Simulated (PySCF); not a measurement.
Gas-phase reaction: 3 CH3GeH3 = 3 GeH3 + C3H8 + H

Energies from PySCF, thermal terms from the rigid-rotor harmonic-oscillator model, ideal gas at 1 bar. † marks an energy on the PBE0/def2-TZVP geometry and frequencies. CCSD(T) freezes the core. Open shells (unrestricted): GeH3 (multiplicity 2), H (multiplicity 2); the rest are closed-shell singlets. Ge: all electrons, no relativistic terms. GeH3: computed as isolated molecules; such fragments, hydroxides, amides, oligomers or adducts are transient or little studied in the gas. CCSD(T) isn't extrapolated to the basis-set limit; its ΔH°(298 K) is 610.6 kJ in def2-SVP and 672.4 kJ in def2-TZVPP. The harmonic model lacks anharmonicity and excited electronic states, which grow with temperature; levels with a mode under 35 cm⁻¹ are left out. Internal rotation in CH3GeH3, C3H8 is treated as a harmonic vibration of one conformer, which makes the entropy rough.

```tsv
level	ΔE electronic, kJ	ΔH°(298 K), kJ	ΔS°(298 K), J/K	ΔG°(600 K), kJ
BLYP/def2-TZVP†	650	621	265	463
CCSD(T)/def2-SVP†	639	611	265	452
CCSD(T)/def2-TZVPP†	701	672	265	514
HF/def2-TZVP†	514	486	265	327
PBE0/def2-QZVP†	663	634	265	476
```
ΔH° is lowest at HF/def2-TZVP† and highest at CCSD(T)/def2-TZVPP†. No reference value is set beside these.
